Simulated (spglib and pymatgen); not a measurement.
CrF5 structure problem

```yaml
crystal:
  lattice:
    - [7.66414, 0.00000, 0.00000]
    - [0.00000, 7.53083, 0.00000]
    - [0.00000, 0.00000, 5.49098]
  atoms:
    - { symbol: Cr, position: [0.74250, 0.58831, 0.75000] }
    - { symbol: Cr, position: [0.25750, 0.41169, 0.25000] }
    - { symbol: Cr, position: [0.74250, 0.91169, 0.25000] }
    - { symbol: Cr, position: [0.25750, 0.08831, 0.75000] }
    - { symbol: F, position: [0.46981, 0.47967, 0.25000] }
    - { symbol: F, position: [0.53019, 0.52033, 0.75000] }
    - { symbol: F, position: [0.46981, 0.02033, 0.75000] }
    - { symbol: F, position: [0.53019, 0.97967, 0.25000] }
    - { symbol: F, position: [0.08106, 0.22649, 0.75000] }
    - { symbol: F, position: [0.91894, 0.77351, 0.25000] }
    - { symbol: F, position: [0.08106, 0.27351, 0.25000] }
    - { symbol: F, position: [0.91894, 0.72649, 0.75000] }
    - { symbol: F, position: [0.34466, 0.25000, 0.50000] }
    - { symbol: F, position: [0.65534, 0.75000, 0.50000] }
    - { symbol: F, position: [0.65534, 0.75000, 0.00000] }
    - { symbol: F, position: [0.34466, 0.25000, 0.00000] }
    - { symbol: F, position: [0.81372, 0.44909, 0.52311] }
    - { symbol: F, position: [0.18628, 0.55091, 0.47689] }
    - { symbol: F, position: [0.18628, 0.55091, 0.02311] }
    - { symbol: F, position: [0.81372, 0.44909, 0.97689] }
    - { symbol: F, position: [0.81372, 0.05091, 0.47689] }
    - { symbol: F, position: [0.18628, 0.94909, 0.52311] }
    - { symbol: F, position: [0.18628, 0.94909, 0.97689] }
    - { symbol: F, position: [0.81372, 0.05091, 0.02311] }
```

### Question
Compute the reciprocal basis b1, b2, b3 (a_i·b_j = 2π δ_ij).

### Answer
rows in 1/Å:
```
0.8198  0.0000  0.0000
0.0000  0.8343  0.0000
0.0000  0.0000  1.1443
```

Zone volume 0.7827 Å⁻³.

### Question
How many irreducible k-points remain of a Γ-centred 6×6×8 mesh, with time reversal?

### Answer
80 of 288.

Coordinates from mp-639662 of the Materials Project (computed, not measured). By spglib and pymatgen, symprec 0.01 Å.
